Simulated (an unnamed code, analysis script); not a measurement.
## From E(q) to J by hand: MnO2

Spin spirals of MnO2 were computed at several wavevectors. Derive the leading couplings by hand from a few of them, and predict one that is withheld.

Calculated with the unnamed code; PBE, PAW (library files).

## Step 1: Starting point

Symmetry: R-3m, No. 166, trigonal system. Conventional cell: a = 2.857 Å, b = 2.857 Å, c = 13.752 Å, α = 90.00°, β = 90.00°, γ = 120.00°. Nearest to Mn lie 6 O at 1.90 Å. Nearest to O lie 3 Mn at 1.90 Å. Farther neighbours and most contacts between anions are not listed.

The cell comes from the Materials Project, a database of computed structures, and the real compound, where it exists, may take another one.

## Step 2: One of the runs

input.yaml

```yaml
crystal:
  lattice:
    - [1.4284348394, 0.824707239, 4.5839315268]
    - [-1.4284348394, 0.824707239, 4.5839315268]
    - [0.0, -1.6494144781, 4.5839315268]
  atoms:
    - { symbol: Mn, position: [0.0, 0.0, 0.0], spin: 2.49, spin_axis: [1.0, 0.0, 0.0] }
    - { symbol: O, position: [0.26436449, 0.26436449, 0.26436449] }
    - { symbol: O, position: [0.73563551, 0.73563551, 0.73563551] }
kpoints:
  mp_grid: { grid: [12, 12, 12] }
hamiltonian:
  xc: pbe
scf:
  occupations: { method: fermi_dirac, width: 0.025 }
  max_iter: 120
  convergence: { dr2_threshold: 1.0e-08 }
basis:
  ecutwfc: 420.0
magnetization:
  noncollinear: true
  spin_spiral: { q: [0.83333333, 0.16666667, 0.5] }
checkpoint:
  read: start
```

The run is started by

```sh
dft run input.yaml --threads 1 --pin off --max-ram 2560MiB --backend cpu --events-out ev --progress --plain --runs-dir out
```

Numbers of over 12 decimals in the logs are rounded to 6 here.

Log:

```text
Warning: checkpoint.read: spin treatment differs: saved collinear, current noncollinear; the saved charge density seeds this run and the saved magnetisation is carried along the axis that this deck's starting moments share; the saved density holds an absolute magnetisation of 3.0e0 μB; saved orbitals and DFT+U occupations are not carried; the saved PAW projector densities are carried along that axis
[...]
E_nonlocal   = 333.511034
  E_hartree    = 1447.106284
  E_xc         = -260.713987
  E_vxc        = -333.108928  (∫ρ·V_xc dr)
  E_paw        = -1610.760692  (= ΣΔE_a)
  E_vpaw       = -360.001332  (= ΣTr[D̂ρ^β])
  E_aug_tail   = 0.004813  (compensation charges beyond the density's cutoff)
  E_ewald      = -2048.497981
  E_smearing   = -0.000000  (= −TS)
  E_closure    = -0.000000  (closes the sum)
  Σ components = -5033.695708   (vs F -5033.695708, Δ=0.00e0)
[key lines of the parts left out:]
SCF converged after 11 iterations
Magnetization: |M| = 2.3038 μB,  M = (+2.3038, -0.0000, +0.0000) μB
Free energy (F): -5033.695708 eV
Fermi energy:    8.349712 eV
```

It took 6.5 min on 1 thread of Arm Neoverse V2, shared host; peak memory 1.8 GiB.

## Step 3: The energies

All runs are this input with another q; energies count from q = 0, for the one Mn atom of the cell, with the moments at 90° to the axis. The moment in the atom's sphere stays within 6 % of 2.49 μB.

| q (reciprocal lattice) | E(q) − E(0) (meV) |
| --- | --- |
| (0.333, 0.333, 0.333) | -0.53 |
| (0.5, 0.5, 0.5) | -0.70 |
| (0.667, 0.333, 0.5) | ? |
| (0.833, 0.167, 0.5) | -19.45 |
| (0.5, 0, 0) | -2.08 |

Wanted: the energy at q = (0.667, 0.333, 0.5).

## Step 4: The model

With E = −Σ J_ij e_i·e_j over ordered pairs of unit vectors, a spiral of cone angle θ has e_i·e_j = cos²θ + sin²θ cos(2π q·n) for atoms a lattice vector n apart. So E(q) − E(0) = sin²θ Σ_shells J_s c_s(q), with c_s(q) = Σ_n [1 − cos(2π q·n)] over the vectors of shell s; here sin²θ = 1.

The nearest 3 shells of Mn: 6 atoms at 2.86 Å, 6 atoms at 4.87 Å and 6 atoms at 4.95 Å.

| q | c_1 | c_2 | c_3 |
| --- | --- | --- | --- |
| (0.333, 0.333, 0.333) | 0 | 9 | 0 |
| (0.5, 0.5, 0.5) | 0 | 12 | 0 |
| (0.667, 0.333, 0.5) | 5 | 10 | 8 |
| (0.833, 0.167, 0.5) | 9 | 6 | 0 |
| (0.5, 0, 0) | 8 | 4 | 8 |

## Step 5: Solving for the couplings

3 wavevectors fix 3 couplings:

- 0 J_1 + 9 J_2 + 0 J_3 = -0.53 meV, at q = (0.333, 0.333, 0.333)
- 9 J_1 + 6 J_2 + 0 J_3 = -19.45 meV, at q = (0.833, 0.167, 0.5)
- 8 J_1 + 4 J_2 + 8 J_3 = -2.08 meV, at q = (0.5, 0, 0)

The solution is J_1 = -2.12 meV, J_2 = -0.0589 meV and J_3 = 1.89 meV. The other points test it:

| q | from the model (meV) | computed (meV) |
| --- | --- | --- |
| (0.5, 0.5, 0.5) | -0.71 | -0.70 |

At the withheld point, 5 × (-2.12) + 10 × (-0.0589) + 8 × (1.89) = 3.93 meV.

## Step 6: An ordering temperature

In mean field, classical unit spins order at k_BT = (2/3) J(q*), where J(q) = J(0) − Σ J_s c_s(q) and q* makes it largest. Here J(0) = 6 × (-2.12) + 6 × (-0.0589) + 6 × (1.89) = -1.74 meV. On a grid of twelfths the sum Σ J_s c_s is lowest, -19.5 meV, at q* = (0.083, 0.417, 0.75) (or a point equivalent to it), so J(q*) = 17.71 meV. T = 2 × 17.71 / (3 × 0.08617) = 137 K.

## Step 7: What came out

| Item | Value |
| --- | --- |
| predicted at the withheld point | 3.93 meV |
| computed there | -16.5 meV |
| J_1 | -2.12 meV |
| J_2 | -0.0589 meV |
| J_3 | 1.89 meV |
| mean-field temperature by hand | 137 K |

**Reading.** The model predicts 3.93 meV at the withheld point, and the run gave -16.5 meV, a miss of 105 % of the energy range, so the prediction fails. The points that fix the couplings were chosen among well-conditioned sets, weighing the miss at the visible test points against simple coefficients; there 3 shells miss by up to 0.0068 meV, 0.035 % of the range. A least-squares fit of 3 shells to the points with a result, r.m.s. miss 5.5 meV, gives J_1 = -1.75, J_2 = -0.369 and J_3 = 0.586 meV and 67.9 K. Mean field leaves out fluctuations and runs high. No spin–orbit coupling is included. Without a U, semilocal functionals delocalise the d or f electrons of such compounds, which shrinks moments, overestimates superexchange, narrows or closes the gap and can change the order.

[Logs and program files are shortened in this print: banners, set-up blocks, solver, clock and traceback lines can be left out without a mark of their own.]

[Logs are printed without paths, hosts, clocks, repeated set-up lines and the standing remarks that a program may print on its own settings, such as how far it seeks lower states.]

[Hosts, paths, dates, database ids (printed as entryN), source tags and the programs' standing remarks are cut or masked in the printed files.]
